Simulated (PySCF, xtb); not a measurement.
isopropanol (C3H8O), SMILES OC(C)C.

The structure is a stationary point at PBE-D3(BJ)/def2-SVP. The values are those of a single conformer.

Method: IEF-PCM-ωB97X/def2-SVP (PySCF 2.14.0).

The values are the electrostatic part of the solvation free energy, E(continuum) − E(gas) at the gas-phase geometry, in a cavity of scaled van der Waals radii (PySCF's table); cavitation and dispersion terms are not included. In vacuum the orbital gap is 13.73 eV. The dipole moment in vacuum is 1.59 D.

```csv
solvent,ε,ΔG(elec) (kcal/mol),dipole (D),gap (eV)
water,78.36,-4.3,2.04,14.06
1-octanol,9.86,-3.7,1.97,14.01
acetone,20.49,-4.1,2.01,14.04
```

For comparison, GFN2-xTB/ALPB(water) (xtb, at the GFN2-xTB geometry, all terms of that model) gives -4.1 kcal/mol.
